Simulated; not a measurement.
Consider the optical edge of KSrYWO6 (F-43m).

```yaml
crystal:
  lattice:
    - [0.00000, 4.19349, 4.19349]
    - [4.19349, 0.00000, 4.19349]
    - [4.19349, 4.19349, 0.00000]
  atoms:
    - { symbol: K, position: [0.25000, 0.25000, 0.25000] }
    - { symbol: Sr, position: [0.75000, 0.75000, 0.75000] }
    - { symbol: Y, position: [0.50000, 0.50000, 0.50000] }
    - { symbol: W, position: [0.00000, 0.00000, 0.00000] }
    - { symbol: O, position: [0.76724, 0.23276, 0.23276] }
    - { symbol: O, position: [0.23276, 0.76724, 0.76724] }
    - { symbol: O, position: [0.76724, 0.76724, 0.23276] }
    - { symbol: O, position: [0.23276, 0.23276, 0.76724] }
    - { symbol: O, position: [0.23276, 0.76724, 0.23276] }
    - { symbol: O, position: [0.76724, 0.23276, 0.76724] }
```

The cell and positions are those that the Materials Project relaxed with its own functionals (PBE, PBE+U or r2SCAN), kept fixed. Spin-orbit coupling is left out unless a run names it.

A Bethe-Salpeter run (PBE orbitals; 8×8×8 mesh, bands v4 to c3, scissors 1.339 eV, screening to 110 eV, broadening 0.05 eV) has a direct gap of 3.84 eV among its transition levels and RPA ε∞ of 4.33.

Question: Predict the lowest singlet and triplet excitons.

The lowest singlet lies at 3.030 eV, 0.807 eV below the direct gap of 3.837 eV; all 8 listed states are dark or nearly so. Averaged over the axes and within the window, the tallest peak of ε₂ lies at 5.5 eV without the electron-hole interaction and at 4.1 eV with it (not always the same feature), and its height goes from 3.4 to 4.6; the share of the area under ε₂ that lies below the direct gap goes from 1 % (broadening alone) to 4 %. One cell of this mesh carries a screened Coulomb term of about 0.22 eV (Madelung constant of a cube times e² over ε∞ and the supercell's size), and the binding is 3.6 times that, so the term does not set it; only a second mesh can show it settled.

Limits: static screening, a rigid shift from a G0W0 run not at the basis limit; no spin-orbit coupling.

The run (G0W0 and BSE, PBE, KSrYWO6, 10 atoms, k-mesh 8×8×8, cutoff 420 eV, 101 empty bands, screening cutoff 110 eV, plasmon pole) took 2.1 min on 1 × NVIDIA H100 80GB HBM3 (shared by up to 6 runs) with 2 threads of AMD EPYC 7R13 (Zen 3), shared host.

[Paths, hosts, dates, memory and timing lines, banners, echoed tables and standing remarks are left out of the program output.]

[Logs are printed without paths, hosts, clocks, repeated set-up lines and the standing remarks that a program may print on its own settings, such as how far it seeks lower states.]

[Runs of the session that timed out or met a known fault of the program may be left out.]

[Cells called generated may have been cut or substituted from an entry of the Crystallography Open Database or the Materials Project.]

[Hosts, paths, dates, database ids (printed as entryN), source tags and the programs' standing remarks are cut or masked in the printed files.]
